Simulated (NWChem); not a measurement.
System: C2H2ClFOSi; SMILES FC1=CO[Si@H]1Cl

Input file for NWChem:

```
start job
memory heap 200 mb stack 900 mb global 1100 mb
geometry units angstroms noautosym nocenter noautoz
  F     -1.319281    -2.226402    -0.073395
  C     -0.330570    -1.333256    -0.047379
  C      0.966491    -1.442987    -0.447443
  O      1.625396    -0.234723    -0.177973
  Si     0.168867     0.343123     0.593907
  Cl    -0.563985     2.069623    -0.256975
  H      1.555260    -2.260460    -0.896708
  H      0.358819     0.585966     2.053962
end
basis spherical
  * library def2-svp
end
dft
  xc xpbe96 cpbe96
  iterations 150
end
cosmo
  do_cosmo_smd true
  solvent water
end
task dft energy
```

Structure relaxed at the PBE-D3(BJ)/def2-SVP level. Solvent: water.

Level: PBE/def2-SVP with SMD (1 M gas to 1 M solution), gas-phase geometry. Reactions with the solvent are ignored.

Question: What results follow from this input? (PBE/def2-SVP, SMD on the gas-phase geometry.) Quantities: solvation free energy (kcal/mol); cavity-dispersion-structure term (kcal/mol); dipole in solution (D).

Answer: 
```yaml
solvation free energy (kcal/mol): 0.1
cavity-dispersion-structure term (kcal/mol): 3.8
dipole in solution (D): 1.21
```
